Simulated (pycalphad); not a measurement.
All values are pycalphad results on the COST 507 light-alloy database (1999) (1 atm), not direct measurements. The data set is of 1999 and partly superseded. Amounts are mole fractions of atoms. Kinetics are ignored, which matters at the lower temperatures.

Q: Give the equilibrium state of Mg-2.36Al-6.71Li (at.%) at 597 °C.

A: 
```
T = 870.00 K, P = 101325 Pa, N = 1 mol of atoms
G = -40554 J/mol, H = 16898 J/mol, S = 66.04 J/(mol K)  (SER reference)
chemical potentials (J/mol): Mg -38595, Al -58012, Li -60951
phase             fraction      x(Mg)      x(Al)      x(Li)
HCP_A3              0.8336     0.9210     0.0164     0.0626
LIQUID              0.1664     0.8508     0.0595     0.0897
```

Q: Give the equilibrium state of Mg-2.36Al-6.71Li (at.%) at 137 °C.

A: 
```
T = 410.00 K, P = 101325 Pa, N = 1 mol of atoms
G = -15419 J/mol, H = 1615 J/mol, S = 41.55 J/(mol K)  (SER reference)
chemical potentials (J/mol): Mg -14033, Al -29875, Li -29124
phase             fraction      x(Mg)      x(Al)      x(Li)
HCP_A3              0.9524     0.9539   0.000619     0.0455
ALLI                0.0476     0.0166     0.4838     0.4996
```

Database names, with the compositions (at.%) that they take in these runs: ALLI: Li 50 Al 48 Mg 2. HCP_A3 is hcp.
